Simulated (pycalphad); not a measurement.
All values are pycalphad results on the COST 507 light-alloy database (1999) (1 atm), not direct measurements. The database dates from 1999; later assessments differ in places, in temperatures and in the compounds included. Amounts are mole fractions of atoms. Diffusion is slow at the low end, where real alloys seldom reach equilibrium.

Give the equilibrium state of Zr-35.4Al (at.%) at 502 °C.


```
T = 775.00 K, P = 101325 Pa, N = 1 mol of atoms
G = -64723 J/mol, H = -21523 J/mol, S = 55.74 J/(mol K)  (SER reference)
chemical potentials (J/mol): Zr -44094, Al -102366
phase             fraction      x(Zr)      x(Al)
ALZR2               0.6900     0.6667     0.3333
AL2ZR3              0.3100     0.6000     0.4000
```

Give the equilibrium state of Zr-35.4Al (at.%) at 1327 °C.


```
T = 1600.00 K, P = 101325 Pa, N = 1 mol of atoms
G = -121759 J/mol, H = 7618 J/mol, S = 80.86 J/(mol K)  (SER reference)
chemical potentials (J/mol): Zr -108339, Al -146249
phase             fraction      x(Zr)      x(Al)
AL3ZR5              0.8663     0.6250     0.3750
BCC_A2              0.1337     0.7820     0.2180
```

Database names, with the compositions (at.%) that they take in these runs: AL2ZR3: Zr 60 Al 40; AL3ZR5: Zr 62 Al 37; ALZR2: Zr 67 Al 33. BCC_A2 is bcc.
